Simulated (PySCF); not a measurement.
Gas-phase reaction: 2 TaOF3 + 4 HF → 2 TaF5 + 4 H + O2

Method: PySCF energies plus ideal-gas RRHO corrections (1 bar). † marks an energy on the PBE0/def2-TZVP geometry and frequencies. Open shells (unrestricted): H (multiplicity 2), O2 (multiplicity 3); the rest are closed-shell singlets. Ta: scalar-relativistic def2 core potential, no spin-orbit coupling. TaOF3: computed as isolated molecules; such fragments, hydroxides, amides, oligomers or adducts are transient or little studied in the gas.

M06-2X/def2-TZVP† gives ΔH°(298 K) = 973 kJ.

**Question.** What do PBE0/def2-SVP†, ωB97X-V/def2-TZVP†, LDA/def2-TZVP† give?

**Answer.** PBE0/def2-SVP†: 819 kJ; ωB97X-V/def2-TZVP†: 915 kJ; LDA/def2-TZVP†: 977 kJ. For scale, ΔH°(298 K) is 973 kJ at this level, 947 kJ at ωB97M-V/def2-TZVP†, and runs from 671 to 1056 kJ over the 18 levels computed.
